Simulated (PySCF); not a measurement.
Gas-phase reaction: 2 SnH2Cl2 ⇌ SnH3Cl + SnHCl3

Computed with PySCF (xtb for GFN2) and rigid-rotor harmonic-oscillator thermochemistry at 1 bar. † marks an energy on the PBE0/def2-TZVP geometry and frequencies; other levels use their own. MP2 freezes the core. All species are closed-shell singlets. Sn: scalar-relativistic def2 core potential, no spin-orbit coupling. SnH2Cl2, SnH3Cl, SnHCl3: computed as isolated molecules; such fragments, hydroxides, amides, oligomers or adducts are transient or little studied in the gas. MP2 isn't extrapolated to the basis-set limit; its ΔH°(298 K) is 3.0 kJ in def2-SVP and 4.0 kJ in def2-TZVPP. The harmonic model lacks anharmonicity and excited electronic states, which grow with temperature; levels with a mode under 35 cm⁻¹ are left out. Soft modes under 120 cm⁻¹ make the harmonic entropy rough for SnH2Cl2, SnHCl3.

```csv
level,"ΔE electronic, kJ","ΔH°(298 K), kJ","ΔS°(298 K), J/K","ΔG°(800 K), kJ"
BLYP/def2-TZVP†,7,6,-8,12
GFN2-xTB,0,2,-7,8
M06-2X/def2-TZVP†,8,7,-8,13
MP2/def2-TZVPP†,4,4,-8,10
PBE0/def2-TZVP,6,6,-8,12
LDA/def2-TZVP†,5,4,-8,10
```
ΔH° is lowest at GFN2-xTB and highest at M06-2X/def2-TZVP†. No reference value is set beside these.
